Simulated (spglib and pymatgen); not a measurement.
Space group I4/mmm (No. 139); a = b = 7.456 Å, c = 11.432 Å, α = β = γ = 90.00°

```json
[
 {"atom": "Cs", "site": "4d", "symmetry": "-4m2", "x": "0.0000", "y": "0.5000", "z": "0.2500"},
 {"atom": "Ag", "site": "2b", "symmetry": "4/mmm", "x": "0.0000", "y": "0.0000", "z": "0.5000"},
 {"atom": "Au", "site": "2a", "symmetry": "4/mmm", "x": "0.0000", "y": "0.0000", "z": "0.0000"},
 {"atom": "Cl", "site": "4e", "symmetry": "4mm", "x": "0.0000", "y": "0.0000", "z": "0.2899"},
 {"atom": "Cl", "site": "8h", "symmetry": "m.2m", "x": "0.2239", "y": "0.2239", "z": "0.0000"}
]
```

**Question.** What layers does a cut along (110) meet, and what is the surface unit cell?

**Answer.** Surface mesh 7.776 Å × 7.776 Å, angle 94.6°, area 60.27 Å². The stacking repeats (up to a lateral shift) every 5.272 Å. Layers (atoms within 0.1 Å grouped), per mesh:

| layer | height (Å) | atoms | formal charge | gap to next (Å) |
|---|---|---|---|---|
| 1 | 0.00 | Cl | -1 | 0.28 |
| 2 | 0.28 | Cs2 | +2 | 0.28 |
| 3 | 0.55 | Cl | -1 | 2.36 |
| 4 | 2.91 | Ag Au Cl4 | 0 | 2.36 |

With formal charges Cs +1, Ag +1, Au +3, Cl -1: the layers are charged, but a repeat unit that starts at layer 1 has no dipole, Tasker type II (non-polar for that cut).

The structure is the DFT-relaxed one (GGA, GGA+U or r2SCAN) of Materials Project entry mp-567776. (spglib and pymatgen; tolerance 0.01 Å.)
